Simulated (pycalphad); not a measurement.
Effect of Ti content in Ta-Ti

Source of the numbers: pycalphad with the COST 507 light-alloy database (1999); pressure 1 atm. The database dates from 1999; later assessments differ in places, in temperatures and in the compounds included. Amounts are mole fractions of atoms. Kinetics are ignored, which matters at the lower temperatures.

```json
[
 {"alloy": "Ta-0.1Ti (at.%)", "liquidus (°C)": "___", "first solid": "bcc", "solidus (°C)": "___", "phases at 227 °C": "bcc 1.00"},
 {"alloy": "Ta-0.19Ti (at.%)", "liquidus (°C)": "3014", "first solid": "bcc", "solidus (°C)": "3009", "phases at 227 °C": "bcc 1.00"},
 {"alloy": "Ta-0.29Ti (at.%)", "liquidus (°C)": "3012", "first solid": "bcc", "solidus (°C)": "3005", "phases at 227 °C": "bcc 1.00"},
 {"alloy": "Ta-0.39Ti (at.%)", "liquidus (°C)": "3011", "first solid": "bcc", "solidus (°C)": "3001", "phases at 227 °C": "bcc 1.00"},
 {"alloy": "Ta-0.78Ti (at.%)", "liquidus (°C)": "3005", "first solid": "bcc", "solidus (°C)": "2986", "phases at 227 °C": "bcc 1.00"},
 {"alloy": "Ta-1.17Ti (at.%)", "liquidus (°C)": "2999", "first solid": "bcc", "solidus (°C)": "2971", "phases at 227 °C": "bcc 1.00"}
]
```

### Question
What belongs in the gaps?

### Answer

- Ta-0.1Ti (at.%), liquidus (°C): 3015
- Ta-0.1Ti (at.%), solidus (°C): 3013
